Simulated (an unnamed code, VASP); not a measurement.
# Cross-check of BiN between VASP and the unnamed code, part 2 of 2

Aim: how closely do two programs agree when they are given the same cell, functional and k mesh? The cell is invented: As first built, before any earlier steps moved the atoms: it takes the GaN structure with some of its atoms replaced by other elements, volume scaled by an estimate. It may not be a known or stable phase. The cell comes out of the VASP series on this material, whose earlier steps may have relaxed, scaled or displaced it; both programs get it as it stands.

VASP 6.6.1 and the unnamed code.

So far: The starting structure; the unnamed code: band structure, HSE06.

## 3. VASP: band structure, HSE06

Level of this step: HSE06; plane waves and PAW (Bi_d, N); invented cell (VASP).

The same cell, functional, mesh and smearing now go to VASP, with its own data sets and cutoff.

Lines of VASP's logs that name or quote its potential files are left out.

Input file INCAR:

```
SYSTEM = BiN
PREC = Accurate
ENCUT = 520
EDIFF = 1E-06
NELM = 100
ISMEAR = 0
SIGMA = 0.02
LREAL = .FALSE.
ALGO = Normal
LHFCALC = .TRUE.
AEXX = 0.25
GGA = PE
HFSCREEN = 0.2
LASPH = .TRUE.
NBANDS = 16
PRECFOCK = Fast
LORBIT = 11
LWAVE = .FALSE.
LCHARG = .FALSE.
KPAR = 4
```

Input file POSCAR:

```
BiN
1.0
    0.0000000000      2.7780454068      2.7780454068
    2.7780454068      0.0000000000      2.7780454068
    2.7780454068      2.7780454068      0.0000000000
Bi N
1 1
Direct
    0.0000000000      0.0000000000      0.0000000000
    0.2500000000      0.2500000000      0.2500000000
```

Input file KPOINTS:

```
Automatic mesh
0
Gamma
4 4 4
0 0 0
```

Input file KPOINTS_OPT:

```
Line mode
6
Line-mode
Reciprocal
  0.00000000   0.00000000   0.00000000 GAMMA
  0.50000000   0.00000000   0.50000000 X

  0.50000000   0.00000000   0.50000000 X
  0.50000000   0.25000000   0.75000000 W

  0.50000000   0.25000000   0.75000000 W
  0.37500000   0.37500000   0.75000000 K

  0.37500000   0.37500000   0.75000000 K
  0.00000000   0.00000000   0.00000000 GAMMA

  0.00000000   0.00000000   0.00000000 GAMMA
  0.50000000   0.50000000   0.50000000 L

  0.50000000   0.50000000   0.50000000 L
  0.62500000   0.25000000   0.62500000 U

  0.62500000   0.25000000   0.62500000 U
  0.50000000   0.25000000   0.75000000 W

  0.50000000   0.25000000   0.75000000 W
  0.50000000   0.50000000   0.50000000 L

  0.50000000   0.50000000   0.50000000 L
  0.37500000   0.37500000   0.75000000 K

  0.62500000   0.25000000   0.62500000 U
  0.50000000   0.00000000   0.50000000 X
```

PAW data sets: Bi_d and N (PBE family, release 64).

Run with:

```console
mpirun -np 4 vasp_std
```

Numbers of over 12 decimals in the logs are rounded to 6 here.

What it wrote:

```text
[banner, memory and clock lines left out]
running    4 mpi-ranks, on    1 nodes
 distrk:  each k-point on    1 cores,    4 groups
 distr:  one band on    1 cores,    1 groups

 POSCAR found type information on POSCAR BiN
 POSCAR found :  2 types and       2 ions
 LDA part: xc-table for (Slater+PW92), standard interpolation
 found WAVECAR, reading the header
 POSCAR, INCAR and KPOINTS ok, starting setup
 FFT: planning ... GRIDC
 FFT: planning ... GRID_SOFT
 FFT: planning ... GRID
 reading WAVECAR
 the WAVECAR file was read successfully
 initial charge from wavefunction
 entering main loop
       N       E                     dE             d eps       ncg     rms          rms(c)
DAV:   1    -0.127927770125E+02   -0.12793E+02   -0.50980E-01   320   0.713E+00    0.484E-01
DAV:   2    -0.127991377500E+02   -0.63607E-02   -0.29018E-02   272   0.115E+00    0.322E-01
DAV:   3    -0.127981423821E+02    0.99537E-03   -0.20105E-03   384   0.277E-01    0.197E-01
DAV:   4    -0.127978863350E+02    0.25605E-03   -0.31373E-04   320   0.139E-01    0.114E-01
DAV:   5    -0.127977941109E+02    0.92224E-04   -0.13436E-04   288   0.854E-02    0.607E-02
DAV:   6    -0.127977735050E+02    0.20606E-04   -0.28648E-05   296   0.374E-02    0.352E-02
DAV:   7    -0.127977683265E+02    0.51785E-05   -0.11278E-05   344   0.217E-02    0.217E-02
DAV:   8    -0.127977685383E+02   -0.21180E-06   -0.33661E-06   288   0.129E-02
   1 F= -.12797769E+02 E0= -.12797240E+02  d E =-.105786E-02
 Start KPOINTS_OPT (optional k-point list driver)
k-point batch [1-8\60]
       N       E                     dE             ncg
DAV:   1     0.394769025817E+01   -0.39508E+04      256
DAV:   2    -0.148598418334E+04   -0.14899E+04      288
DAV:   3    -0.161187227235E+04   -0.12589E+03      296
DAV:   4    -0.161627411160E+04   -0.44018E+01      336
DAV:   5    -0.161639781335E+04   -0.12370E+00      400
DAV:   6    -0.161640159429E+04   -0.37809E-02      408
DAV:   7    -0.161640163404E+04   -0.39753E-04      400
DAV:   8    -0.161640163442E+04   -0.37855E-06      296
[...]
k-point batch [57-60\60]
       N       E                     dE             ncg
DAV:   1     0.272452427857E+04   -0.30350E+04      128
DAV:   2     0.201114469083E+04   -0.71338E+03      160
DAV:   3     0.195730747927E+04   -0.53837E+02      152
DAV:   4     0.195581521298E+04   -0.14923E+01      176
DAV:   5     0.195577322010E+04   -0.41993E-01      200
DAV:   6     0.195577137139E+04   -0.18487E-02      216
DAV:   7     0.195577135069E+04   -0.20703E-04      200
DAV:   8     0.195577135047E+04   -0.21780E-06      160
```

Parts of OUTCAR (step 3):

```text
ion  position               nearest neighbor table
   1  0.000  0.000  0.000-   2 2.41   2 2.41   2 2.41   2 2.41
   2  0.250  0.250  0.250-   1 2.41   1 2.41   1 2.41   1 2.41

  LATTYP: Found a face centered cubic cell.
 ALAT       =     5.5560908136

 Subroutine GETGRP returns: Found 24 space group operations
 (whereof 24 operations were pure point group operations)

The static configuration has the point symmetry T_d .

 Found      8 irreducible k-points:

   k-points           NKPTS =      8   k-points in BZ     NKDIM =     64   number of bands    NBANDS=     16

   dimension x,y,z NGX =    30 NGY =   30 NGZ =   30
   dimension x,y,z NGXF=    60 NGYF=   60 NGZF=   60

   ENCUT  =  520.0 eV  38.22 Ry    6.18 a.u.   7.30  7.30  7.30*2*pi/ulx,y,z

   NELECT =      20.0000    total number of electrons

 k-points in reciprocal lattice and weights: Automatic mesh
   0.00000000  0.00000000  0.00000000       0.016
   0.25000000  0.00000000  0.00000000       0.125
   0.50000000  0.00000000  0.00000000       0.062
   0.25000000  0.25000000  0.00000000       0.094
   0.50000000  0.25000000  0.00000000       0.375
  -0.25000000  0.25000000  0.00000000       0.188
   0.50000000  0.50000000  0.00000000       0.047
  -0.25000000  0.50000000  0.25000000       0.094

  exchange ACFDT corr.  =         0.00000000  see jH, gK, PRB 81, 115126

 average (electrostatic) potential at core
       1 -98.9453       2 -57.4358

 E-fermi :   6.3616

 k-point     1 :       0.0000    0.0000    0.0000
  band No.  band energies     occupation
    ...
      6     -11.6497      2.00000
      7      -2.0171      2.00000
      8       3.5345      2.00000
      9       3.5345      2.00000
     10       3.5345      2.00000
     11       9.5341      0.00000
     12       9.5341      0.00000
     13       9.5341      0.00000
     14      12.8532      0.00000
     15      17.6885      0.00000
    ...

 k-point     2 :       0.2500    0.0000    0.0000
  band No.  band energies     occupation
    ...
      6     -10.9935      2.00000
      7      -3.4693      2.00000
      8       3.0436      2.00000
      9       3.0436      2.00000
     10       3.2653      2.00000
     11       8.6987      0.00000
     12      10.0843      0.00000
     13      10.0843      0.00000
     14      14.6017      0.00000
     15      16.7319      0.00000
    ...

 k-point     3 :       0.5000    0.0000    0.0000
  band No.  band energies     occupation
    ...
      6     -10.0334      2.00000
      7      -5.1572      2.00000
      8       2.6401      2.00000
      9       2.6401      2.00000
     10       2.7280      2.00000
     11       9.5567      0.00000
     12      10.3113      0.00000
     13      10.3113      0.00000
     14      14.1920      0.00000
     15      17.6741      0.00000
    ...

  energy-cutoff  :      520.00
  volume of cell :       42.88
      direct lattice vectors                 reciprocal lattice vectors
     0.000000000  2.778045407  2.778045407    -0.179982659  0.179982659  0.179982659
     2.778045407  0.000000000  2.778045407     0.179982659 -0.179982659  0.179982659
     2.778045407  2.778045407  0.000000000     0.179982659  0.179982659 -0.179982659

 POSITION                                       TOTAL-FORCE (eV/Angst)
 -----------------------------------------------------------------------------------
      0.00000      0.00000      0.00000         0.000000      0.000000      0.000000
      1.38902      1.38902      1.38902        -0.000000     -0.000000     -0.000000
 -----------------------------------------------------------------------------------
    total drift:                               -0.000012     -0.000019     -0.000013

  FREE ENERGIE OF THE ION-ELECTRON SYSTEM (eV)
  ---------------------------------------------------
  free  energy   TOTEN  =       -12.7977685383 eV

  energy  without entropy=      -12.7967106829  energy(sigma->0) =      -12.79723961

 total charge
# of ion       s       p       d       tot
------------------------------------------
    1        1.652   1.043   9.977  12.672
    2        1.328   2.220   0.000   3.548
--------------------------------------------------
tot          2.980   3.263   9.977  16.220

[... 3 further parts left out ...]
```

Spin-orbit coupling is off here; with elements this heavy it splits and shifts levels by tenths of an eV or more.

## 4. Comparison

Known differences besides the PAW data sets themselves: exact exchange at q = 0 is treated differently, which shows on coarse meshes; VASP keeps PBE cores, the unnamed code makes them for the functional; the cutoff is 420 eV in the unnamed code and 520 eV in VASP; VASP takes a coarser grid for exact exchange (PRECFOCK = Fast). Total energies have different zeros and are not compared.

Levels from 3 eV below to 2 eV above the Fermi level differ by 4 meV r.m.s. and 6 meV at most; each VASP level is matched to the nearest of the unnamed code, which flatters the figure a little.

## 5. Results

| Quantity | Value |
| --- | --- |
| r.m.s. difference of levels near the Fermi level (band structure, HSE06) | 3.7 meV |

In words: The r.m.s. difference of levels near the Fermi level is 3.7 meV (band structure, HSE06), within the 80 meV picked in this series as the mark of a large difference. How closely two codes agree says nothing of how well the functional describes the real material.

[Lines on the potential files, build, host, timing and source positions are cut from VASP's logs without a mark.]

[Logs are printed without paths, hosts, clocks, repeated set-up lines and the standing remarks that a program may print on its own settings, such as how far it seeks lower states.]

[Hosts, paths, dates, database ids (printed as entryN), source tags and the programs' standing remarks are cut or masked in the printed files.]
